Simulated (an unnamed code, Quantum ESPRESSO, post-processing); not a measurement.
# Nb(100) under a row of overlayers, part 7 of 7

Which overlayers raise and which lower the work function of Nb(100), and does electronegativity predict it?

Quantum ESPRESSO 7.5; plane-wave DFT, LDA, GBRV ultrasoft pseudopotentials; geometry by the unnamed code with PAW datasets.

So far. Step 11 (SCF with pw.x, Pb overlayer): The covered face stands at 4.47 eV against 3.86 eV when clean. Step 11 (SCF with pw.x, Pb overlayer): Inside the slab this potential holds the local part of the pseudopotentials, which can be repulsive at the nuclei; only its value in the vacuum has a meaning of its own.

### Step 12. Projections on atomic orbitals, Pb overlayer

Input file Pb.pdos.in:

```
&projwfc
  prefix = 'Pb.esm'
  outdir = './out'
  filpdos = 'Pb.pdos'
  Emin = -12.214
  Emax = -0.214
  DeltaE = 0.1
  ngauss = 0
  degauss = 0.01
/
```

Started as:

```bash
$ OMP_NUM_THREADS=1 mpirun -n 4 projwfc.x -in Pb.pdos.in > Pb.pdos.out
```

The program printed:

```text
[banner, memory and clock lines left out]
Program PROJWFC v.7.5 starts

          URL

     ./out/Pb.esm.save/

     IMPORTANT: XC functional enforced from input :
     Exchange-correlation= PZ
                           (   1   1   0   0   0   0   0)
     Any further DFT definition will be discarded
     Please, verify this is what you really want

     Check: negative core charge=   -0.000004

     negative rho (up, down):  2.097E-02 0.000E+00

     Gaussian broadening (read from input): ngauss,degauss=   0    0.010000

     Calling projwave ....
     one sub-group per band group will be used

     linear algebra parallelized on   4 procs

  Problem Sizes
  natomwfc =           74
  nx       =           37
  nbnd     =           48
  nkstot   =           15
  npwx     =         2117
  nkb      =          108

     Atomic states used for projection
     (read from pseudopotential files):

     state #   1: atom   1 (Nb ), wfc  1 (l=0 m= 1)
     state #   2: atom   1 (Nb ), wfc  2 (l=1 m= 1)
     state #   3: atom   1 (Nb ), wfc  2 (l=1 m= 2)
     state #   4: atom   1 (Nb ), wfc  2 (l=1 m= 3)
     state #   5: atom   1 (Nb ), wfc  3 (l=2 m= 1)
     state #   6: atom   1 (Nb ), wfc  3 (l=2 m= 2)
     state #   7: atom   1 (Nb ), wfc  3 (l=2 m= 3)
     state #   8: atom   1 (Nb ), wfc  3 (l=2 m= 4)
     state #   9: atom   1 (Nb ), wfc  3 (l=2 m= 5)
     state #  10: atom   1 (Nb ), wfc  4 (l=0 m= 1)
     state #  11: atom   1 (Nb ), wfc  5 (l=1 m= 1)
     state #  12: atom   1 (Nb ), wfc  5 (l=1 m= 2)
     state #  13: atom   1 (Nb ), wfc  5 (l=1 m= 3)
     state #  14: atom   2 (Nb ), wfc  1 (l=0 m= 1)
     state #  15: atom   2 (Nb ), wfc  2 (l=1 m= 1)
     state #  16: atom   2 (Nb ), wfc  2 (l=1 m= 2)
     state #  17: atom   2 (Nb ), wfc  2 (l=1 m= 3)
     state #  18: atom   2 (Nb ), wfc  3 (l=2 m= 1)
     state #  19: atom   2 (Nb ), wfc  3 (l=2 m= 2)
     state #  20: atom   2 (Nb ), wfc  3 (l=2 m= 3)
     state #  21: atom   2 (Nb ), wfc  3 (l=2 m= 4)
     state #  22: atom   2 (Nb ), wfc  3 (l=2 m= 5)
     state #  23: atom   2 (Nb ), wfc  4 (l=0 m= 1)
     state #  24: atom   2 (Nb ), wfc  5 (l=1 m= 1)
     state #  25: atom   2 (Nb ), wfc  5 (l=1 m= 2)
     state #  26: atom   2 (Nb ), wfc  5 (l=1 m= 3)
     state #  27: atom   3 (Nb ), wfc  1 (l=0 m= 1)
     state #  28: atom   3 (Nb ), wfc  2 (l=1 m= 1)
     state #  29: atom   3 (Nb ), wfc  2 (l=1 m= 2)
     state #  30: atom   3 (Nb ), wfc  2 (l=1 m= 3)
     state #  31: atom   3 (Nb ), wfc  3 (l=2 m= 1)
     state #  32: atom   3 (Nb ), wfc  3 (l=2 m= 2)
     state #  33: atom   3 (Nb ), wfc  3 (l=2 m= 3)
     state #  34: atom   3 (Nb ), wfc  3 (l=2 m= 4)
     state #  35: atom   3 (Nb ), wfc  3 (l=2 m= 5)
     state #  36: atom   3 (Nb ), wfc  4 (l=0 m= 1)
     state #  37: atom   3 (Nb ), wfc  5 (l=1 m= 1)
     state #  38: atom   3 (Nb ), wfc  5 (l=1 m= 2)
     state #  39: atom   3 (Nb ), wfc  5 (l=1 m= 3)
     state #  40: atom   4 (Nb ), wfc  1 (l=0 m= 1)
     state #  41: atom   4 (Nb ), wfc  2 (l=1 m= 1)
     state #  42: atom   4 (Nb ), wfc  2 (l=1 m= 2)
     state #  43: atom   4 (Nb ), wfc  2 (l=1 m= 3)
     state #  44: atom   4 (Nb ), wfc  3 (l=2 m= 1)
     state #  45: atom   4 (Nb ), wfc  3 (l=2 m= 2)
     state #  46: atom   4 (Nb ), wfc  3 (l=2 m= 3)
     state #  47: atom   4 (Nb ), wfc  3 (l=2 m= 4)
     state #  48: atom   4 (Nb ), wfc  3 (l=2 m= 5)
     state #  49: atom   4 (Nb ), wfc  4 (l=0 m= 1)
     state #  50: atom   4 (Nb ), wfc  5 (l=1 m= 1)
     state #  51: atom   4 (Nb ), wfc  5 (l=1 m= 2)
     state #  52: atom   4 (Nb ), wfc  5 (l=1 m= 3)
     state #  53: atom   5 (Nb ), wfc  1 (l=0 m= 1)
     state #  54: atom   5 (Nb ), wfc  2 (l=1 m= 1)
     state #  55: atom   5 (Nb ), wfc  2 (l=1 m= 2)
     state #  56: atom   5 (Nb ), wfc  2 (l=1 m= 3)
     state #  57: atom   5 (Nb ), wfc  3 (l=2 m= 1)
     state #  58: atom   5 (Nb ), wfc  3 (l=2 m= 2)
     state #  59: atom   5 (Nb ), wfc  3 (l=2 m= 3)
     state #  60: atom   5 (Nb ), wfc  3 (l=2 m= 4)
     state #  61: atom   5 (Nb ), wfc  3 (l=2 m= 5)
     state #  62: atom   5 (Nb ), wfc  4 (l=0 m= 1)
     state #  63: atom   5 (Nb ), wfc  5 (l=1 m= 1)
     state #  64: atom   5 (Nb ), wfc  5 (l=1 m= 2)
     state #  65: atom   5 (Nb ), wfc  5 (l=1 m= 3)
     state #  66: atom   6 (Pb ), wfc  1 (l=2 m= 1)
     state #  67: atom   6 (Pb ), wfc  1 (l=2 m= 2)
     state #  68: atom   6 (Pb ), wfc  1 (l=2 m= 3)
     state #  69: atom   6 (Pb ), wfc  1 (l=2 m= 4)
     state #  70: atom   6 (Pb ), wfc  1 (l=2 m= 5)
     state #  71: atom   6 (Pb ), wfc  2 (l=0 m= 1)
     state #  72: atom   6 (Pb ), wfc  3 (l=1 m= 1)
     state #  73: atom   6 (Pb ), wfc  3 (l=1 m= 2)
     state #  74: atom   6 (Pb ), wfc  3 (l=1 m= 3)

[... projections of each state ...]
Lowdin Charges:

     Atom #   1: total charge =  12.8954, s =  2.3027,
     Atom #   1: total charge =  12.8954, p =  6.6106, pz=  2.1421, px=  2.2342, py=  2.2342,
     Atom #   1: total charge =  12.8954, d =  3.9821, dz2=  0.7912, dxz=  0.7850, dyz=  0.7850, dx2-y2=  0.7864, dxy=  0.8346,
     Atom #   2: total charge =  13.0894, s =  2.2058,
     Atom #   2: total charge =  13.0894, p =  6.7949, pz=  2.2734, px=  2.2608, py=  2.2608,
     Atom #   2: total charge =  13.0894, d =  4.0887, dz2=  0.7147, dxz=  0.8996, dyz=  0.8996, dx2-y2=  0.6707, dxy=  0.9040,
     Atom #   3: total charge =  12.9803, s =  2.1821,
     Atom #   3: total charge =  12.9803, p =  6.7102, pz=  2.2497, px=  2.2303, py=  2.2303,
     Atom #   3: total charge =  12.9803, d =  4.0880, dz2=  0.7041, dxz=  0.8647, dyz=  0.8647, dx2-y2=  0.7699, dxy=  0.8847,
     Atom #   4: total charge =  13.0881, s =  2.1892,
     Atom #   4: total charge =  13.0881, p =  6.7467, pz=  2.2461, px=  2.2503, py=  2.2503,
     Atom #   4: total charge =  13.0881, d =  4.1522, dz2=  0.6691, dxz=  0.9382, dyz=  0.9382, dx2-y2=  0.6810, dxy=  0.9256,
     Atom #   5: total charge =  13.2851, s =  2.2470,
     Atom #   5: total charge =  13.2851, p =  6.8810, pz=  2.3056, px=  2.2877, py=  2.2877,
     Atom #   5: total charge =  13.2851, d =  4.1571, dz2=  0.8090, dxz=  0.8432, dyz=  0.8432, dx2-y2=  0.8104, dxy=  0.8514,
     Atom #   6: total charge =  13.5988, s =  1.5029,
     Atom #   6: total charge =  13.5988, p =  2.1172, pz=  0.7440, px=  0.6866, py=  0.6866,
     Atom #   6: total charge =  13.5988, d =  9.9787, dz2=  1.9973, dxz=  1.9951, dyz=  1.9951, dx2-y2=  1.9961, dxy=  1.9952,
     Spilling Parameter:   0.0008

Note: The following floating-point exceptions are signalling: IEEE_DIVIDE_BY_ZERO IEEE_UNDERFLOW_FLAG
Note: The following floating-point exceptions are signalling: IEEE_DIVIDE_BY_ZERO IEEE_UNDERFLOW_FLAG
Note: The following floating-point exceptions are signalling: IEEE_DIVIDE_BY_ZERO IEEE_UNDERFLOW_FLAG
Note: The following floating-point exceptions are signalling: IEEE_DIVIDE_BY_ZERO IEEE_UNDERFLOW_FLAG
```

Read from the output:

```
spilling of the projection : 8.00e-4
```

Projected DOS an atom over height of the atomic layer and energy from the Fermi level. Columns are the atomic layers from the bottom up.

Ten even steps from '_' (0.00 states/eV) to '@' (2.96 states/eV), each cell a mean:
```
++....__--__
**::::..==__
@@--::--++--
**----==++::
++--======..
++--====++::
++++****==..
==++--====::
--==------..
==++======..
::======--..
..::::::..__
____________
____________
____________
____________
____________
____________
____________
____________
__________..
__________..
```
Columns: height of the atomic layer (Å) from -4.31 to 4.31 (not evenly spaced); rows upwards: energy from the Fermi level (eV) from -8.00 to 1.30.

The atomic orbitals miss 0.1 % of the occupied states; for empty states the projections can miss much more.

### Step 13. The series side by side

Against the clean face, with Pauling's electronegativity for orientation:

| overlayer | electronegativity | height over the top plane (Å) | change of work function (eV) | step from the unnamed code's dipole (eV) |
| --- | --- | --- | --- | --- |
| Si | 1.9 | 1.08 | +0.79 | +0.91 |
| Pb | 2.33 | 2.14 | +0.61 | +0.58 |

All levels:

| level | covered face (eV) | bare face (eV) | unnamed code, covered face (eV) | dipole by the unnamed code (e Å) |
| --- | --- | --- | --- | --- |
| clean | 3.86 | 3.988 | 3.585 | 0.008713 |
| Si | 4.655 | 3.981 | 4.492 | -0.04606 |
| Sn | - | - | 4.104 | -0.02361 |
| Pb | 4.466 | 3.962 | 4.148 | -0.02624 |

### Step 14. By hand

Under Si the faces differ by +0.67 eV. By the Helmholtz relation p = −Δφ A/180.95 = -0.0405 e Å a cell, or -0.19 D; the unnamed code's dipole is -0.0461 e Å.

### Step 15. Summary of results

- work function of the clean face: 3.86 eV
- change under Si: +0.79 eV
- change under Pb: +0.61 eV

**Reading.** On a clean face of 3.86 eV the changes run from +0.61 eV (Pb) to +0.79 eV (Si) (LDA, GBRV ultrasoft). Of 4 overlayers planned, 2 are shown; the others were not run or did not converge. The bare face moves by 0.03 eV over the row; it should not move at all, so the changes above are uncertain by about as much. Full 1×1 monolayers on one site are model structures; at this coverage neighbours depolarise each other, and real layers may take other sites or reconstruct. The upper layers were relaxed under PBE at the tabulated lattice constant. Spin-orbit coupling is left out; depending on the atoms that carry the levels of interest, it can split and shift them by tenths of an eV to an eV or more.

Computed beside measured:

| quantity | measured | LDA, GBRV ultrasoft, clean |
| --- | --- | --- |
| work function (clean (100) face) (eV) | 3.97 | 3.86 (-0.11 eV) |

Measured values from arxiv:1902.07811 (2019).

How well it matches: The work function is off by -0.11 eV: good agreement. The grades are ours: good and fair within 3 and 7 % for the work function. Other measurements of the same face can differ from the value quoted by 0.1 to 0.2 eV.

[Logs are printed without paths, hosts, clocks, repeated set-up lines and the standing remarks that a program may print on its own settings, such as how far it seeks lower states.]

[Hosts, paths, dates, database ids (printed as entryN), source tags and the programs' standing remarks are cut or masked in the printed files.]

[Maps of the electrostatic potential energy from the unnamed code leave out the sawtooth potential of an applied field or a dipole correction, so their vacuum need not be flat; planar profiles and work functions include it.]
